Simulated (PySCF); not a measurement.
Level of theory: PySCF 2.14.0 with PBE-D3(BJ)/def2-TZVP // PBE0-D4/def2-TZVP. All species are isolated molecules in the gas phase. One relaxed conformer stands for a flexible species; it need not be the lowest. 

Reference species (SMILES): `B/C(N)=C/C=C` (neutral, multiplicity 1).

- HOMO–LUMO gap = 2.08 eV
- S1 oscillator strength = 0.325

Changed species: `C=C(B)/C=C\N`.

Give the shifts of the HOMO–LUMO gap and S1 oscillator strength.

the HOMO–LUMO gap decreases by 0.03 eV, to 2.05 eV; the S1 oscillator strength falls by 0.298, to 0.027.
